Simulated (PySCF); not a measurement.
Gas-phase reaction: 2 GeSe + SeF6 + 3 O2 = 2 GeF3 + 3 SeO2

Method: PySCF energies plus ideal-gas RRHO corrections (1 bar). † marks an energy on the PBE0/def2-TZVP geometry and frequencies; other levels use their own. CCSD(T) freezes the core. Open shells (unrestricted): O2 (multiplicity 3), GeF3 (multiplicity 2); the rest are closed-shell singlets. Ge, Se: all electrons, no relativistic terms. GeF3: computed as isolated molecules; such fragments, hydroxides, amides, oligomers or adducts are transient or little studied in the gas. CCSD(T) isn't extrapolated to the basis-set limit. Warning, large T1 diagnostic: SeO2 (CCSD(T)/def2-SVP†).

PBE0/def2-SVP† gives ΔH°(298 K) = -647 kJ.

Q: What do CCSD(T)/def2-SVP†, PBE0/def2-TZVP, ωB97X-V/def2-TZVP† give?

A: CCSD(T)/def2-SVP†: -733 kJ; PBE0/def2-TZVP: -788 kJ; ωB97X-V/def2-TZVP†: -816 kJ. For scale, ΔH°(298 K) is -647 kJ at this level, -838 kJ at ωB97M-V/def2-TZVP†, and runs from -1636 to -425 kJ over the 19 levels computed.
